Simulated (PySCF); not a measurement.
Gas-phase reaction: AlH3 + HCl ⇌ AlH2Cl + 2 H

Energies from PySCF, thermal terms from the rigid-rotor harmonic-oscillator model, ideal gas at 1 bar. † marks an energy on the PBE0/def2-TZVP geometry and frequencies; other levels use their own. CCSD(T) freezes the core. Open shells (unrestricted): H (multiplicity 2); the rest are closed-shell singlets. AlH3, AlH2Cl: computed as isolated molecules; such fragments, hydroxides, amides, oligomers or adducts are transient or little studied in the gas. CCSD(T) isn't extrapolated to the basis-set limit.

```
level               ΔH°(298 K), kJ
------------------  --------------
CCSD(T)/def2-SVP†       (withheld)
HF/def2-TZVP†                  180
PBE/def2-TZVP†                 264
PBE0/def2-QZVP†         (withheld)
PBE0/def2-SVP†          (withheld)
PBE0/def2-TZVP                 263
r2SCAN/def2-TZVP†       (withheld)
ωB97M-V/def2-TZVP†             276
```

**Question.** What belongs in the gaps?

**Answer.** 
- CCSD(T)/def2-SVP†, ΔH°(298 K), kJ: 265
- PBE0/def2-QZVP†, ΔH°(298 K), kJ: 266
- PBE0/def2-SVP†, ΔH°(298 K), kJ: 256
- r2SCAN/def2-TZVP†, ΔH°(298 K), kJ: 265
